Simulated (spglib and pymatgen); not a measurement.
A powder of LiYGe is hexagonal.

Simulated powder pattern, Cu Kα, λ = 1.54184 Å (kinematic, ideal powder, no thermal factors, no anomalous dispersion; the 18 strongest lines at most, above 1 %, up to 2θ = 90°):

```tsv
2θ (°)	I/Imax (%)
14.44	15
21.00	18
25.14	39
25.58	12
29.11	26
32.98	66
36.17	100
38.83	14
42.75	23
44.29	21
44.56	24
51.60	13
53.87	16
58.46	20
63.25	14
70.51	17
71.10	13
73.99	12
```

Task: Assign Miller indices and find the cell.

Result: Centring P, a = 7.085 Å, b = 7.085 Å, c = 4.230 Å, α = 90.00°, β = 90.00°, γ = 120.00°. Lines: 14.44° (1 0 -1 0), 21.00° (0001), 25.14° (1 1 -2 0), 25.58° (1 0 -1 1), 29.11° (2 0 -2 0), 32.98° (1 1 -2 1), 36.17° (2 0 -2 1), 38.83° (2 1 -3 0), 42.75° (0002), 44.29° (3 0 -3 0), 44.56° (2 1 -3 1), 51.60° (2 2 -4 0), 53.87° (3 1 -4 0), 58.46° (3 1 -4 1), 63.25° (3 0 -3 2), 70.51° (3 2 -5 1), 71.10° (3 1 -4 2), 73.99° (2 0 -2 3). The structure behind the pattern has space group P-62m (No. 189); the lines alone need not fix it.

Structure: Materials Project mp-14209, relaxed with DFT. Analysis: spglib and pymatgen, 0.01 Å.
